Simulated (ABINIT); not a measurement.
**ABINIT on TiHgO₃ (R-3c, 10 atoms in the cell)**

No slip was planted in this input, yet its SCF did not converge at the first settings. Method: DFT, PBEsol, plane waves, PAW (JTH v2.0 PBE PAW, files made for PBE).

Input as run:

```
# TiHgO3, JTH v2.0 PBE PAW
pp_dirpath "./"
pseudos "Ti.GGA_PBE-JTH.xml, Hg.GGA_PBE-JTH.xml, O.GGA_PBE-JTH.xml"
acell 10.5399677621 10.5399677621 10.5399677621
rprim
         0.4882581702    0.2818959860    0.8259168314
        -0.4882581702    0.2818959860    0.8259168314
        -0.0000000000   -0.5637919720    0.8259168314
natom 10
ntypat 3
znucl 22 80 8
typat 1 1 2 2 3 3 3 3 3 3
xred
         0.0000000000    0.0000000000    0.0000000000
         0.5000000000    0.5000000000    0.5000000000
         0.7500000000    0.7500000000    0.7500000000
         0.2500000000    0.2500000000    0.2500000000
         0.3320350000    0.7500000000    0.1679650000
         0.6679650000    0.2500000000    0.8320350000
         0.1679650000    0.3320350000    0.7500000000
         0.8320350000    0.6679650000    0.2500000000
         0.7500000000    0.1679650000    0.3320350000
         0.2500000000    0.8320350000    0.6679650000
ecut 60 Ry
pawecutdg 120 Ry
pawxcdev 0
ixc -116133
occopt 3
tsmear 0.05 eV
nband 53
kptopt 1
ngkpt 3 3 3
nshiftk 1
shiftk 0 0 0
nstep 50
tolvrs 1.0e-12
prtwf 0
prtden 0
enunit 1
```

Output (repeated stretches shortened):

```
--- !BeginCycle
solver: {iscf: 17, nstep: 50, nline: 4, wfoptalg: 10, }
tolerances: {tolvrs: 1.00E-12, }
...

     iter   Etot(hartree)      deltaE(h)  residm     nres2
 ETOT  1  -288.80894172103    -2.888E+02 6.818E+00 8.052E+01
 ETOT  2  -298.92055930568    -1.011E+01 1.749E-01 3.066E+02
 ETOT  3  -298.74932745199     1.712E-01 6.279E-02 1.171E+02
 ETOT  4  -298.63252897584     1.168E-01 6.032E-02 9.134E+01
 ETOT  5  -298.52609846462     1.064E-01 2.202E-02 2.868E+01
   [... 41 lines left out ...]
 ETOT 47  -298.50851823480    -4.547E-13 3.017E-06 4.634E-10
 ETOT 48  -298.50851823480     2.558E-12 1.874E-06 2.884E-10
 ETOT 49  -298.50851823481    -6.196E-12 3.009E-06 1.285E-09
 ETOT 50  -298.50851823481     1.364E-12 1.728E-06 8.565E-10

 Cartesian components of stress tensor (hartree/bohr^3)
  sigma(1 1)=  2.94263922E-04  sigma(3 2)=  0.00000000E+00
  sigma(2 2)=  2.94263922E-04  sigma(3 1)=  0.00000000E+00
  sigma(3 3)=  2.41409771E-04  sigma(2 1)=  0.00000000E+00
 scprqt:  WARNING -
  nstep=   50 was not enough SCF cycles to converge;
  density residual=  8.565E-10 exceeds tolvrs=  1.000E-12

 ----iterations are completed or convergence reached----

 reduced coordinates (array xred) for   10 atoms
       0.000000000000      0.000000000000      0.000000000000
       0.500000000000      0.500000000000      0.500000000000
       0.750000000000      0.750000000000      0.750000000000
   [... lines left out ...]
              =  5.577510718977  5.577510718977  5.577510718977 angstroms
 Fermi (or HOMO) energy (eV) =   4.88169   Average Vxc (eV)= -11.41648
 Eigenvalues (   eV  ) for nkpt=   6  k points:
 prteigrs : prtvol=0 or 1, do not print more k-points.

--- !EnergyTerms
kinetic             :  8.21374603957651E+01
hartree             :  5.80437133012635E+01
xc                  : -3.02007616230185E+01
Ewald energy        : -2.42156206615148E+02
psp_core            :  1.72588349208195E+01
local_psp           : -1.89161316971234E+02
internal            : -2.98508496065734E+02
'-kT*entropy'       : -1.84350949625117E-08
total_energy        : -2.98508496084169E+02
total_energy_eV     : -8.12282927241762E+03
...

-Cartesian components of stress tensor (GPa)         [Pressure= -8.1392E+00 GPa]
- sigma(1 1)=  8.65754204E+00  sigma(3 2)=  0.00000000E+00
- sigma(2 2)=  8.65754204E+00  sigma(3 1)=  0.00000000E+00
- sigma(3 3)=  7.10251948E+00  sigma(2 1)=  0.00000000E+00

 Calculation completed.
```

Which changes of the SCF settings fix it?

Several could match; the one computed here: Convergence came with: iscf: default → 13.

| change | ending | iterations | energy (eV/atom) | net moment (μB/atom) |
|---|---|---|---|---|
| iscf: default → 7 | time limit | 47 | – | – |
| iscf: default → 13 | converged | 36 | -812.2831 | – |
| iscf: default → 2; diemix: default → 0.5 | not converged | 50 | – | – |
| iscf: default → 4 | not converged | 50 | – | – |

The starting cell comes from a database of computed structures (which also holds hypothetical and non-ambient phases and stackings), without a prior relaxation at this level.
